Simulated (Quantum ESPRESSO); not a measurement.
Input and output of a self-consistent single point for K3YF6 (P2_1/c, 20 atoms in the cell) (Quantum ESPRESSO)

Method of the run: LDA (PZ), GBRV 1.5 ultrasoft (LDA) pseudopotentials (plane waves; Quantum ESPRESSO).

Input:

```fortran
&control
 calculation = 'scf',
 prefix = 'scf',
 outdir = './work',
 pseudo_dir = './',
 tprnfor = .true.,
 tstress = .true.,
/
&system
 ibrav = 0,
 nat = 20,
 ntyp = 3,
 ecutwfc = 40,
 ecutrho = 320,
 occupations = 'fixed',
 nbnd = 84,
/
&electrons
 conv_thr = 1.0e-11,
/
ATOMIC_SPECIES
K     39.0983  k_lda_v1.4.uspp.F.UPF
Y     88.9058  y_lda_v1.4.uspp.F.UPF
F     18.9984  f_lda_v1.4.uspp.F.UPF
ATOMIC_POSITIONS crystal
K     0.2763000000    0.0563200000    0.7568500000
K     0.7237000000    0.9436800000    0.2431500000
K     0.7237000000    0.5563200000    0.7431500000
K     0.2763000000    0.4436800000    0.2568500000
K     0.5000000000    0.0000000000    0.5000000000
K     0.5000000000    0.5000000000    0.0000000000
Y     0.0000000000    0.5000000000    0.5000000000
Y     0.0000000000    0.0000000000    0.0000000000
F     0.1055700000    0.0633600000    0.2258800000
F     0.8944300000    0.9366400000    0.7741200000
F     0.8944300000    0.5633600000    0.2741200000
F     0.1055700000    0.4366400000    0.7258800000
F     0.7520300000    0.2681900000    0.9235000000
F     0.2479700000    0.7318100000    0.0765000000
F     0.2479700000    0.7681900000    0.5765000000
F     0.7520300000    0.2318100000    0.4235000000
F     0.6695500000    0.6775500000    0.4501200000
F     0.3304500000    0.3224500000    0.5498800000
F     0.3304500000    0.1775500000    0.0498800000
F     0.6695500000    0.8224500000    0.9501200000
K_POINTS automatic
3 3 2  0 0 0
CELL_PARAMETERS angstrom
   6.3658950000     0.0000000000     0.0000000000
   0.0000000000     6.6543920000     0.0000000000
  -6.1350190000     0.0000000000     9.0371400000
```

Output (repeated stretches shortened):

```
     Message from routine setup:
     using ibrav=0 with symmetry is DISCOURAGED, use correct ibrav instead
     G-vector sticks info
     --------------------
     sticks:   dense  smooth     PW     G-vecs:    dense   smooth      PW
     Sum        3863    1927    531               249763    88303   12503

     bravais-lattice index     =            0
     lattice parameter (alat)  =      12.0298  a.u.
     unit-cell volume          =    2583.4227 (a.u.)^3
     number of atoms/cell      =           20
     number of atomic types    =            3
     number of electrons       =       160.00
     number of Kohn-Sham states=           84
     kinetic-energy cutoff     =      40.0000  Ry
     charge density cutoff     =     320.0000  Ry
     scf convergence threshold =      1.0E-11
     mixing beta               =       0.7000
     number of iterations used =            8  plain     mixing
     Exchange-correlation=  SLA  PZ   NOGX NOGC
                           (   1   1   0   0   0   0   0)

     crystal axes: (cart. coord. in units of alat)
               a(1) = (   1.000000   0.000000   0.000000 )
               a(2) = (   0.000000   1.045319   0.000000 )
               a(3) = (  -0.963732   0.000000   1.419618 )

     reciprocal axes: (cart. coord. in units 2 pi/alat)
               b(1) = (  1.000000 -0.000000  0.678867 )
               b(2) = (  0.000000  0.956646 -0.000000 )
               b(3) = (  0.000000  0.000000  0.704415 )

     ./k_lda_v1.4.uspp.F.UPF
     Pseudo is Ultrasoft + core correction, Zval =  9.0
     Using radial grid of  841 points,  6 beta functions with:
     Q(r) pseudized with  6 coefficients,  rinner =    1.500   1.500   1.500
                                                       1.500   1.500

     ./y_lda_v1.4.uspp.F.UPF
     Pseudo is Ultrasoft + core correction, Zval = 11.0
     Using radial grid of  885 points,  6 beta functions with:
   [... lines left out ...]
        17        F      tau(  17) = (   0.2357548   0.7082560   0.6389985  )
        18        F      tau(  18) = (  -0.1994871   0.3370632   0.7806196  )
        19        F      tau(  19) = (   0.2823790   0.1855964   0.0708106  )
        20        F      tau(  20) = (  -0.2461114   0.8597227   1.3488076  )

     number of k points=     8
                       cart. coord. in units 2pi/alat
        k(    1) = (   0.0000000   0.0000000   0.0000000), wk =   0.1111111
        k(    2) = (   0.0000000   0.0000000  -0.3522074), wk =   0.1111111
        k(    3) = (   0.0000000   0.3188819   0.0000000), wk =   0.2222222
        k(    4) = (   0.0000000   0.3188819  -0.3522074), wk =   0.2222222
        k(    5) = (   0.3333333   0.0000000   0.2262891), wk =   0.2222222
        k(    6) = (   0.3333333   0.0000000  -0.1259183), wk =   0.2222222
        k(    7) = (   0.3333333   0.3188819   0.2262891), wk =   0.4444444
        k(    8) = (   0.3333333   0.3188819  -0.1259183), wk =   0.4444444

     Dense  grid:   249763 G-vectors     FFT dimensions: (  72,  72, 120)

     Smooth grid:    88303 G-vectors     FFT dimensions: (  50,  54,  90)

     Initial potential from superposition of free atoms

     starting charge     156.9757, renormalised to     160.0000
     Self-consistent Calculation

     iteration #  1     ecut=    40.00 Ry     beta= 0.70
     Davidson diagonalization with overlap
     ethr =  1.00E-02,  avg # of iterations =  2.0

     Threshold (ethr) on eigenvalues was too large:
     Diagonalizing with lowered threshold

     Davidson diagonalization with overlap
     ethr =  9.79E-04,  avg # of iterations =  2.0

     total energy              =   -1112.34163531 Ry
     estimated scf accuracy    <       1.40408992 Ry

     iteration #  2     ecut=    40.00 Ry     beta= 0.70
     Davidson diagonalization with overlap
     ethr =  8.78E-04,  avg # of iterations =  5.1

     total energy              =   -1112.72863987 Ry
     estimated scf accuracy    <       1.85154089 Ry

     iteration #  3     ecut=    40.00 Ry     beta= 0.70
     Davidson diagonalization with overlap
     ethr =  8.78E-04,  avg # of iterations =  2.2

     total energy              =   -1113.03042520 Ry
     estimated scf accuracy    <       0.03114293 Ry

   [... 11 blocks of this kind left out ...]

     iteration # 15     ecut=    40.00 Ry     beta= 0.70
     Davidson diagonalization with overlap
     ethr =  2.32E-13,  avg # of iterations =  5.1

     total energy              =   -1113.07710833 Ry
     estimated scf accuracy    <          2.4E-11 Ry

     iteration # 16     ecut=    40.00 Ry     beta= 0.70
     Davidson diagonalization with overlap
     ethr =  1.00E-13,  avg # of iterations =  2.0
     End of self-consistent calculation

          k = 0.0000 0.0000 0.0000 ( 11053 PWs)   bands (ev):

   -37.5278 -37.5278 -24.9930 -24.9870 -24.9788 -24.9758 -24.6048 -24.6022
   -19.3148 -19.3048 -19.2691 -19.2570 -19.1639 -19.1596 -18.3218 -18.3144
   -18.2950 -18.2868 -18.2206 -18.2080 -16.5481 -16.5472 -16.5032 -16.4945
   -16.4768 -16.4733  -8.7604  -8.7442  -8.7315  -8.7160  -8.7140  -8.7083
    -8.7010  -8.6983  -8.6642  -8.6502  -8.6407  -8.6329  -8.3216  -8.3170
    -8.3112  -8.3104  -8.2803  -8.2790  -1.1328  -1.0419  -1.0385  -1.0014
    -0.9720  -0.9567  -0.9310  -0.7426  -0.6923  -0.6921  -0.5416  -0.4513
    -0.3889  -0.3366  -0.1999  -0.1952  -0.1656  -0.1498  -0.0830  -0.0421
     0.0058   0.0188   0.0369   0.0819   0.1368   0.1510   0.1654   0.1728
     0.1917   0.2013   0.2099   0.2152   0.2424   0.2504   0.2603   0.2863
     6.5732   8.5417   8.5846   8.5920

          k = 0.0000 0.0000-0.3522 ( 11044 PWs)   bands (ev):

   -37.5278 -37.5278 -24.9900 -24.9900 -24.9772 -24.9772 -24.6035 -24.6035
   -19.3077 -19.3077 -19.2591 -19.2591 -19.1614 -19.1614 -18.3185 -18.3185
   -18.3029 -18.3029 -18.2146 -18.2146 -16.5450 -16.5450 -16.4927 -16.4927
   -16.4760 -16.4760  -8.7499  -8.7499  -8.7351  -8.7351  -8.7028  -8.7028
    -8.6972  -8.6972  -8.6600  -8.6600  -8.6355  -8.6355  -8.3212  -8.3212
    -8.3120  -8.3120  -8.2836  -8.2836  -1.0590  -1.0590  -0.9830  -0.9830
    -0.8921  -0.8921  -0.8272  -0.8272  -0.6834  -0.6834  -0.6037  -0.6037
    -0.2486  -0.2486  -0.2012  -0.2012  -0.1799  -0.1799  -0.0823  -0.0823
    -0.0197  -0.0197  -0.0094  -0.0094   0.0569   0.0569   0.1667   0.1667
     0.1792   0.1792   0.2138   0.2138   0.2578   0.2578   0.3326   0.3326
     7.3186   7.3186   8.6227   8.6234

   [... 6 blocks of this kind left out ...]

     highest occupied, lowest unoccupied level (ev):     0.3676    6.5732

!    total energy              =   -1113.07710833 Ry
     estimated scf accuracy    <          2.9E-12 Ry

     The total energy is the sum of the following terms:
     one-electron contribution =    -535.69805419 Ry
     hartree contribution      =     335.99835867 Ry
   [... lines left out ...]
     atom    8 type  2   force =     0.00000000    0.00000000    0.00000000
     atom    9 type  3   force =     0.00595183   -0.00209344   -0.01689303
     atom   10 type  3   force =    -0.00595183    0.00209344    0.01689303
     atom   11 type  3   force =    -0.00595183   -0.00209344    0.01689303
     atom   12 type  3   force =     0.00595183    0.00209344   -0.01689303
     atom   13 type  3   force =     0.00780792   -0.01388584    0.00403235
     atom   14 type  3   force =    -0.00780792    0.01388584   -0.00403235
     atom   15 type  3   force =    -0.00780792   -0.01388584   -0.00403235
     atom   16 type  3   force =     0.00780792    0.01388584    0.00403235
     atom   17 type  3   force =     0.01501094   -0.01017256    0.00246708
     atom   18 type  3   force =    -0.01501094    0.01017256   -0.00246708
     atom   19 type  3   force =    -0.01501094   -0.01017256   -0.00246708
     atom   20 type  3   force =     0.01501094    0.01017256    0.00246708

     Total force =     0.061171     Total SCF correction =     0.000002

          total   stress  (Ry/bohr**3)                   (kbar)     P=      -58.33
  -0.00040656   0.00000000  -0.00000935          -59.81        0.00       -1.38
   0.00000000  -0.00041063   0.00000000            0.00      -60.41        0.00
  -0.00000935   0.00000000  -0.00037237           -1.38        0.00      -54.78

   JOB DONE.
```

The run converged in 16 iterations.

The starting cell comes from a database of computed structures (which also holds hypothetical and non-ambient phases and stackings), without a prior relaxation at this level. Its lattice was rescaled by a random factor within 2.5 % of one. With a pressure of about -6 GPa the cell is away from its equilibrium volume at this level.

Cost on one core of a shared machine: roughly 7 min.
